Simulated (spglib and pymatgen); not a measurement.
**GdCo₄B: one structure**

Space group P6/mmm (No. 191); a = b = 5.0475 Å, c = 6.7656 Å, α = β = 90.00°, γ = 120.00°

```csv
atom,site,symmetry,x,y,z
Gd,1b,6/mmm,0.0000,0.0000,0.5000
Gd,1a,6/mmm,0.0000,0.0000,0.0000
Co,2c,-6m2,0.3333,0.6667,0.0000
Co,6i,2mm,0.5000,0.5000,0.2854
B,2d,-6m2,0.3333,0.6667,0.5000
```

List the strongest reflections for Cu Kα radiation (λ = 1.54184 Å).

Simulated powder pattern, Cu Kα, λ = 1.54184 Å (kinematic, ideal powder, no thermal factors, no anomalous dispersion; the 30 strongest lines at most, above 1 %, up to 2θ = 90°):

```
2θ (°)  d (Å)  I/Imax (%)         hkl
------  -----  ----------  ----------
20.32   4.371          14  (1 0 -1 0)
26.35   3.383         2.8      (0002)
33.50   2.675          89  (1 0 -1 2)
35.57   2.524          33  (1 1 -2 0)
38.06   2.365         9.4  (1 1 -2 1)
39.98   2.255         8.4      (0003)
41.31   2.186          76  (2 0 -2 0)
43.51   2.080         6.4  (2 0 -2 1)
44.81   2.023         100  (1 1 -2 2)
45.24   2.004         5.2  (1 0 -1 3)
54.23   1.691          14      (0004)
55.63   1.652         2.6  (2 1 -3 0)
58.51   1.577         4.2  (1 0 -1 4)
58.84   1.569         4.0  (2 0 -2 3)
62.57   1.485          29  (2 1 -3 2)
63.89   1.457         5.8  (3 0 -3 0)
65.53   1.424         1.7  (3 0 -3 1)
66.55   1.405          13  (1 1 -2 4)
70.35   1.338          25  (3 0 -3 2)
70.39   1.338          18  (2 0 -2 4)
70.68   1.333         2.5  (2 1 -3 3)
75.31   1.262          21  (2 2 -4 0)
80.55   1.193         2.3  (1 1 -2 5)
81.43   1.182         3.6  (2 1 -3 4)
84.15   1.150         6.4  (2 0 -2 5)
84.98   1.141          13  (3 1 -4 2)
88.59   1.104         6.3  (3 0 -3 4)
88.87   1.101         4.3  (2 2 -4 3)
89.73   1.093         7.8  (4 0 -4 0)
89.83   1.092         3.5  (1 0 -1 6)
```

Coordinates from mp-13268 of the Materials Project (computed, not measured). Analysis: spglib and pymatgen, 0.01 Å.
